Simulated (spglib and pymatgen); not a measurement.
This cell was written in a non-standard basis with a shifted origin.

```cif
data_CF2Gd2
_chemical_formula_sum 'C1 F2 Gd2'
_space_group_name_H-M_alt 'P 1'
_space_group_IT_number 1
_cell_length_a 3.71975
_cell_length_b 6.44000
_cell_length_c 7.43708
_cell_angle_alpha 30.011
_cell_angle_beta 104.482
_cell_angle_gamma 90.000
loop_
_space_group_symop_operation_xyz
  'x, y, z'
loop_
_atom_site_label
_atom_site_type_symbol
_atom_site_fract_x
_atom_site_fract_y
_atom_site_fract_z
_atom_site_occupancy
C1 C 0.79420 0.33712 0.84560 1
F1 F 0.12753 0.05788 0.51227 1
F2 F 0.46087 0.61635 0.17894 1
Gd1 Gd 0.46087 0.21831 0.17894 1
Gd2 Gd 0.12753 0.45592 0.51227 1
```

Find the space group, the conventional cell and the occupied Wyckoff positions.

Trigonal, point group -3m, Pearson symbol hP5; the primitive cell holds 5 atoms. Sites, in one of the equivalent choices of origin:

Space group P-3m1 (No. 164); a = 3.7198 Å, b = 3.7198 Å, c = 6.4400 Å, α = 90.00°, β = 90.00°, γ = 120.00°

| atom | site | symmetry | x | y | z |
|---|---|---|---|---|---|
| Gd | 2d | 3m. | 0.3333 | 0.6667 | 0.2145 |
| C | 1a | -3m. | 0.0000 | 0.0000 | 0.0000 |
| F | 2d | 3m. | 0.6667 | 0.3333 | 0.3874 |

Coordinates from mp-8301 of the Materials Project (computed, not measured). By spglib and pymatgen, symprec 0.01 Å.
